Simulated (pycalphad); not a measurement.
All values are pycalphad results on the COST 507 light-alloy database (1999) (1 atm), not direct measurements. The data set is of 1999 and partly superseded. Amounts are mole fractions of atoms. Kinetics are ignored, which matters at the lower temperatures.

Give the equilibrium state of Mg-80.06Fe (wt.%) at 410 K.

bcc, fraction 0.636, with >99.99 Fe wt.%; hcp, fraction 0.364, with <0.01 Fe wt.%.

Give the equilibrium state of Mg-80.06Fe (wt.%) at 1290 K.


```
T = 1290.00 K, P = 101325 Pa, N = 1 mol of atoms
G = -66132 J/mol, H = 38527 J/mol, S = 81.13 J/(mol K)  (SER reference)
chemical potentials (J/mol): Mg -70484, Fe -63641
phase             fraction      x(Mg)      x(Fe)
FCC_A1              0.6364     0.0015     0.9985
LIQUID              0.3636     0.9985     0.0015
```

FCC_A1 is fcc.
